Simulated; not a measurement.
Input and output of a self-consistent single point for Mg₂Sn (Fd-3m, 6 atoms in the cell) (unnamed code).

Method of the run: PBE, norm-conserving files (source: dft) (plane waves; the unnamed code).

```
Mg2Sn
1.0
    0.00000     4.19160     4.19160
    4.19160     0.00000     4.19160
    4.19160     4.19160     0.00000
Mg Sn
4 2
Direct
  0.12500   0.12500   0.12500
  0.62500   0.12500   0.12500
  0.12500   0.62500   0.12500
  0.12500   0.12500   0.62500
  0.75000   0.75000   0.75000
  0.50000   0.50000   0.50000
```

Reference input (self-consistent single point, DFT, PBE, plane waves, default PAW files): basis.ecutwfc = 30.9 Ry; kpoints.mp_grid.grid = 7 7 7; hamiltonian.xc = pbe; hamiltonian.pseudopotentials = {kind: paw} (the program's default PAW files); scf.occupations.method = gaussian; scf.occupations.width = 0.0073 Ry. This run's input differs from it in these lines:

Input for the unnamed code:
```diff
@@ -12,4 +12,2 @@
     - { symbol: Sn, position: [0.500000, 0.500000, 0.500000] }
-basis:
-  ecutwfc: 30.9 Ry
 kpoints:
@@ -18,3 +16,3 @@
   xc: pbe
-  pseudopotentials: { kind: paw }
+  pseudopotentials: { kind: nc, source: dft }
 scf:
```

Output, abridged:

```
SCF iter   1: F=—  HF=-10882.233406 eV  |F-HF|=—  |Δ(HF+E_count)|=         —  Δρ=3.83e-2  dr2=4.48e0  ethr=3.10e-3  ⟨swp⟩=18.1  Hψ=5516  notcnv=0
all-band conjugate gradients solve this SCF's bands
preconditioner: auto → Kerker (q_TF=auto, 2.399 Å⁻¹)
SCF iter   2: F=—  HF=-10881.325963 eV  |F-HF|=—  |Δ(HF+E_count)|=   9.07e-1  Δρ=2.01e-2  dr2=1.63e0  ethr=3.10e-3  ⟨swp⟩=3.1  Hψ=1310  notcnv=0  defer=23
   [... lines left out ...]
SCF iter   5: F=—  HF=-10880.845560 eV  |F-HF|=—  |Δ(HF+E_count)|=   3.43e-4  Δρ=2.28e-4  dr2=1.00e-4  ethr=1.24e-6  ⟨swp⟩=3.4  Hψ=1403  notcnv=0  defer=24
SCF iter   6: F=—  HF=-10880.845936 eV  |F-HF|=—  |Δ(HF+E_count)|=   3.76e-4  Δρ=7.15e-5  dr2=5.96e-6  ethr=1.48e-7  ⟨swp⟩=3.1  Hψ=1128  notcnv=0  defer=24
SCF iter   7: F=—  HF=-10880.845396 eV  |F-HF|=—  |Δ(HF+E_count)|=   5.40e-4  Δρ=8.67e-6  dr2=1.31e-7  ethr=8.77e-9  ⟨swp⟩=3.1  Hψ=1485  notcnv=0  defer=24
SCF iter   8: F=-10880.845396 eV  HF=-10880.845396 eV  |F-HF|=1.09e-11  |Δ(HF+E_count)|=   8.72e-9  Δρ=2.29e-6  dr2=4.04e-9  ethr=1.47e-10  ⟨swp⟩=18.8  Hψ=5278  notcnv=0
SCF 1 converged in 8 iterations: F = -10880.845396 eV  dr2 = 4.04e-9
Free energy (F): -10880.845396 eV
Internal energy: -10880.825496 eV  (E = F + TS)
E sigma→0 (E₀):  -10880.835446 eV
Entropy (-TS):   -0.019900 eV (-3.317 meV/atom)
Fermi energy:    7.670939 eV
--- Forces (eV/Å), atoms counted from 1 ---
  atom   1  Mg     0.00000000    -0.00000000    -0.00000000
   [... zero for the other atoms too ...]
--- Stress (GPa, compression-positive) ---
       -0.710226      -0.000000      -0.000000
        0.000000      -0.710226       0.000000
       -0.000000       0.000000      -0.710226
  P = ⅓ Tr σ = -0.7102 GPa (-7.102 kbar)
  The stress holds the Pulay correction. Without it, at fixed plane waves, as pw.x and ABINIT print it: P = -0.7285 GPa
```

The run converged in 8 iterations. Against the reference run the pressure stays at -0.71 GPa. The full log also holds: “WARN basis.ecutwfc = 1142.878222 eV, the default”.

The starting cell was generated: these elements placed on a structure prototype, without a prior relaxation; it need not be a known phase or ordering of this composition. Its lattice was rescaled by a random factor within 2.5 % of one. The unnamed code's pressure includes its estimate of the finite-basis (Pulay) stress.

Cost on one core of a shared machine: roughly 30 s.
